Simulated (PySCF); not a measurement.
Gas-phase reaction: 2 SiCl₃NH₂ + 2 NH₃ + H₂ ⇌ 3 Cl₂ + 2 SiH₂(NH₂)₂

Method: PySCF energies plus ideal-gas RRHO corrections (1 bar). † marks an energy on the PBE0/def2-TZVP geometry and frequencies; other levels use their own. 6-31G* has spherical d functions here. All species are closed-shell singlets. B3LYP is the form with VWN-RPA correlation. SiCl₃NH₂, SiH₂(NH₂)₂: computed as isolated molecules; such fragments, hydroxides, amides, oligomers or adducts are transient or little studied in the gas.

```tsv
level	ΔH°(298 K), kJ
B3LYP/6-31G*	[?]
BLYP/def2-TZVP†	[?]
HF/6-31G*	[?]
M06-2X/def2-TZVP†	975
PBE/def2-SVP	956
PBE/def2-TZVP†	926
PBE0/def2-QZVP†	[?]
PBE0/def2-TZVP	964
```

**Question.** Complete the blanks.

**Answer.** 
- B3LYP/6-31G*, ΔH°(298 K), kJ: 939
- BLYP/def2-TZVP†, ΔH°(298 K), kJ: 882
- HF/6-31G*, ΔH°(298 K), kJ: 1008
- PBE0/def2-QZVP†, ΔH°(298 K), kJ: 961
